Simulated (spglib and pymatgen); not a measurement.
## HoNiGe in Pnma

Space group Pnma (No. 62); a = 6.8594 Å, b = 4.1904 Å, c = 7.2112 Å, α = β = γ = 90.00°

```csv
atom,site,symmetry,x,y,z
Ho,4c,.m.,0.4919,0.2500,0.2077
Ni,4c,.m.,0.1910,0.2500,0.9188
Ge,4c,.m.,0.1982,0.7500,0.0885
```

### Question
How many optical modes are there at Γ, of which symmetry, and which show in IR and Raman spectra?

### Answer
Point group mmm, 12 atoms in the primitive cell, 36 modes. Γ = 6Ag + 3B1g + 6B2g + 3B3g + 3Au + 6B1u + 3B2u + 6B3u. Acoustic: B1u + B2u + B3u. IR active: 5B1u + 2B2u + 5B3u. Raman active: 6Ag + 3B1g + 6B2g + 3B3g. Silent: 3Au. (Labels as in phonopy's character tables, standard setting.)

The structure is the DFT-relaxed one (GGA, GGA+U or r2SCAN) of Materials Project entry mp-542171. By spglib and pymatgen, symprec 0.01 Å.
